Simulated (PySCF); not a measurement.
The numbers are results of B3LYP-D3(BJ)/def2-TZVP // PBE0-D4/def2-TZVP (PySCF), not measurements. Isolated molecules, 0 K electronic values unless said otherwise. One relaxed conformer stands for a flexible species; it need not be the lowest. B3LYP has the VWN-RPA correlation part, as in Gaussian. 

Reference species (SMILES): `N#COCO` (neutral, multiplicity 1).

```json
{
  "S1 oscillator strength": "0.006",
  "HOMO": "-8.50 eV"
}
```

Changed species: `NC(O)=C=O`.

**Question.** What does the change do to the S1 oscillator strength and HOMO?

**Answer.** the S1 oscillator strength is nearly the same; the HOMO goes up by 2.51 eV, to -5.99 eV.
